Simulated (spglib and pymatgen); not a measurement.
NaNbAl(PO$_{4}$)$_{3}$: trigonal, a = 8.5845 Å, b = 8.5845 Å, c = 22.2875 Å, α = 90.00°, β = 90.00°, γ = 120.00°.

Question: Give the spacings of the planes (-1 2 0) and (3 -1 -2) and the angle between them.

Answer: d(-1 2 0) = 4.292 Å, d(3 -1 -2) = 2.725 Å, angle between normals 108.5°; both lie in the zone [-4 -2 -5].

Question: Compute d for (2 1 -1) and (001) and their interplanar angle.

Answer: d(2 1 -1) = 2.788 Å, d(001) = 22.288 Å, angle between normals 97.2°; both lie in the zone [1 -2 0].

Question: Compute d for (-1 2 3) and (230) and their interplanar angle.

Answer: d(-1 2 3) = 3.717 Å, d(230) = 1.706 Å, angle between normals 58.9°; both lie in the zone [-9 6 -7].

The structure is the DFT-relaxed one (GGA, GGA+U or r2SCAN) of Materials Project entry mp-2713177. Analysis: spglib and pymatgen, 0.01 Å.
